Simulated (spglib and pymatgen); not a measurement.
BaHo2CoO5 structure problem

BaHo₂CoO₅: orthorhombic, a = 12.3300 Å, b = 5.7412 Å, c = 7.1078 Å, α = 90.00°, β = 90.00°, γ = 90.00°.

Question: Give the spacings of the planes (3 3 -2) and (2 -1 2) and the angle between them.

Answer: d(3 3 -2) = 1.559 Å, d(2 -1 2) = 2.713 Å, angle between normals 123.6°; both lie in the zone [4 -10 -9].

Question: Give the spacings of the planes (-1 1 1) and (-1 1 3) and the angle between them.

Answer: d(-1 1 1) = 4.199 Å, d(-1 1 3) = 2.156 Å, angle between normals 29.3°; both lie in the zone [110].

Question: Give the spacings of the planes (3 -2 0) and (212) and the angle between them.

Answer: d(3 -2 0) = 2.353 Å, d(212) = 2.713 Å, angle between normals 97.8°; both lie in the zone [-4 -6 7].

Coordinates from mp-505037 of the Materials Project (computed, not measured). Worked out with spglib and pymatgen to 0.01 Å.
